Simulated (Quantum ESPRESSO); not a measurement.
Rb₃Na(WO₄)₂, space group P-3m1 (No. 164):

```
CELL_PARAMETERS angstrom
      6.35811     0.00000     0.00000
     -3.17906     5.50628     0.00000
      0.00000     0.00000     8.02293
ATOMIC_POSITIONS crystal
  Rb 0.00000 0.00000 0.50000
  Rb 0.66667 0.33333 0.16861
  Rb 0.33333 0.66667 0.83139
  Na 0.00000 0.00000 0.00000
  W  0.66667 0.33333 0.72365
  W  0.33333 0.66667 0.27635
  O  0.82150 0.64301 0.80462
  O  0.17850 0.35699 0.19538
  O  0.35699 0.17849 0.80462
  O  0.64301 0.82151 0.19538
  O  0.82151 0.17850 0.80462
  O  0.17849 0.82150 0.19538
  O  0.66667 0.33333 0.49864
  O  0.33333 0.66667 0.50136
```
Geometry: a computed entry of the Materials Project; it was not checked against measured cells. It is Rb3Na(WO4)2 in P-3m1; whether this form has been observed was not checked. Stability against distortions was not tested. Forces on the atoms reach 1.10 eV/Å at this level. The run has no spin polarisation.

```csv
site,Wyckoff letter,site symmetry
Rb1,b,-3m
Rb2,d,3m
Na,a,-3m
W,d,3m
O1,i,m
O2,d,3m
```

Cores are frozen. Against all-electron runs on small test molecules, this scheme's |Vzz| missed by −2 to +6 % on O. Rb, Na, W had no test against all-electron runs. Spin–orbit coupling is left out, a limit on W.

Where does symmetry force the field gradient to vanish or to be axial, and what does the PAW reconstruction of the field gradient on a scalar-relativistic PBE ground state (a modified build of Quantum ESPRESSO, JTH datasets) give?


```
site                                by symmetry  Vzz (a.u.)   η_Q
----  -----------------------------------------  ----------  ----
Rb1   axial, η = 0 (an axis of order 3 or more)      -0.461  0.00
Rb2   axial, η = 0 (an axis of order 3 or more)      -0.213  0.00
Na    axial, η = 0 (an axis of order 3 or more)      -0.044  0.00
W     axial, η = 0 (an axis of order 3 or more)      -0.736  0.00
O1                                    η is free       0.149  0.55
O2    axial, η = 0 (an axis of order 3 or more)       0.070  0.00
```
